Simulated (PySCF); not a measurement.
Gas-phase reaction: 2 B(OH)3 = B2O + 4 OH + H2O

Method: PySCF energies plus ideal-gas RRHO corrections (1 bar). S°(298 K) at PBE0/def2-TZVP differs from the NASA 1993 table for B2O (+19 J/mol/K); whether the harmonic model or the table's entry is off was not settled. † marks an energy on the PBE0/def2-TZVP geometry and frequencies; other levels use their own. 6-31G* has spherical d functions here. Open shells (unrestricted): OH (multiplicity 2, electronic degeneracy 4); the rest are closed-shell singlets. Spin-orbit splitting is ignored; it lowers the true energy and changes the entropy of OH. B3LYP is the form with VWN-RPA correlation. The harmonic model lacks anharmonicity and excited electronic states, which grow with temperature; levels with a mode under 35 cm⁻¹ are left out. Strong static correlation: B2O. Internal rotation in B(OH)3 is treated as a harmonic vibration of one conformer, which makes the entropy rough. Soft modes under 120 cm⁻¹ make the harmonic entropy rough for B2O.

ΔH° and ΔS° at 298 K: B3LYP/6-31G* 2086 kJ, 619 J/K; B3LYP/def2-TZVP† 2047 kJ, 631 J/K; BLYP/def2-TZVP† 2031 kJ, 631 J/K.

Task: With the heat capacities included, give log10 K (1 bar) at 1200, 1400, 1600, 2000, 2500 K from B3LYP/6-31G*, B3LYP/def2-TZVP†, BLYP/def2-TZVP†.

Result: 
| T (K) | B3LYP/6-31G* | B3LYP/def2-TZVP† | BLYP/def2-TZVP† |
|---|---|---|---|
| 1200 | -58.0 | -55.7 | -55.0 |
| 1400 | -45.1 | -43.1 | -42.5 |
| 1600 | -35.5 | -33.6 | -33.1 |
| 2000 | -22.0 | -20.4 | -20.0 |
| 2500 | -11.4 | -10.0 | -9.6 |
